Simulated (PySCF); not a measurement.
Gas-phase reaction: 4 AlH₂Cl ⇌ Al₂H₆ + 2 AlHCl₂

Computed with PySCF and rigid-rotor harmonic-oscillator thermochemistry at 1 bar. † marks an energy on the PBE0/def2-TZVP geometry and frequencies; other levels use their own. MP2 freezes the core. 6-31G* has spherical d functions here. All species are closed-shell singlets. B3LYP is the form with VWN-RPA correlation. AlH₂Cl, Al₂H₆, AlHCl₂: computed as isolated molecules; such fragments, hydroxides, amides, oligomers or adducts are transient or little studied in the gas. MP2 isn't extrapolated to the basis-set limit; its ΔH°(298 K) is -128.9 kJ in def2-SVP and -132.2 kJ in def2-TZVPP. The harmonic model lacks anharmonicity and excited electronic states, which grow with temperature; levels with a mode under 35 cm⁻¹ are left out.

| level | ΔE electronic, kJ | ΔH°(298 K), kJ | ΔS°(298 K), J/K | ΔG°(1600 K), kJ |
|---|---|---|---|---|
| B3LYP/6-31G* | -118 | -108 | -161 | 137 |
| HF/def2-TZVP† | -103 | -93 | -160 | 152 |
| M06-2X/def2-TZVP† | -148 | -137 | -160 | 108 |
| MP2/def2-SVP† | -140 | -129 | -160 | 115 |
| PBE/def2-SVP | -148 | -138 | -159 | 104 |
| PBE/def2-TZVP† | -146 | -135 | -160 | 110 |
| PBE0/def2-TZVP | -148 | -137 | -160 | 108 |
| r2SCAN/def2-TZVP† | -157 | -147 | -160 | 98 |
| LDA/def2-TZVP† | -181 | -170 | -160 | 74 |
| ωB97X-V/def2-TZVP† | -143 | -132 | -160 | 112 |
ΔH° is lowest at LDA/def2-TZVP† and highest at HF/def2-TZVP†. No reference value is set beside these.
